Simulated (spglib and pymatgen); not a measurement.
```cif
data_Cu8Gd2Y2
_chemical_formula_sum 'Y2 Gd2 Cu8'
_space_group_name_H-M_alt 'Imm2'
_space_group_IT_number 44
_space_group_name_Hall 'I 2 -2'
_cell_length_a 4.29415
_cell_length_b 6.86822
_cell_length_c 7.23663
_cell_angle_alpha 90.000
_cell_angle_beta 90.000
_cell_angle_gamma 90.000
loop_
_space_group_symop_operation_xyz
  'x, y, z'
  '-x, -y, z'
  '-x, y, z'
  'x, -y, z'
  'x+1/2, y+1/2, z+1/2'
  '-x+1/2, -y+1/2, z+1/2'
  '-x+1/2, y+1/2, z+1/2'
  'x+1/2, -y+1/2, z+1/2'
loop_
_atom_site_label
_atom_site_type_symbol
_atom_site_symmetry_multiplicity
_atom_site_Wyckoff_symbol
_atom_site_fract_x
_atom_site_fract_y
_atom_site_fract_z
_atom_site_occupancy
Y1 Y 2 b 0.50000 0.00000 0.04163 1
Gd1 Gd 2 a 0.00000 0.00000 0.45749 1
Cu1 Cu 4 d 0.00000 0.19732 0.83450 1
Cu2 Cu 4 d 0.00000 0.30221 0.16611 1
```

### Question
Decompose the zone-centre vibrations into irreducible representations and say which are IR or Raman active.

### Answer
Point group mm2, 6 atoms in the primitive cell, 18 modes. Γ = 6A1 + 2A2 + 4B1 + 6B2. Acoustic: A1 + B1 + B2. IR active: 5A1 + 3B1 + 5B2. Raman active: 5A1 + 2A2 + 3B1 + 5B2. Silent: none. (Labels as in phonopy's character tables, standard setting.)

Coordinates from mp-1224747 of the Materials Project (computed, not measured). (spglib and pymatgen; tolerance 0.01 Å.)
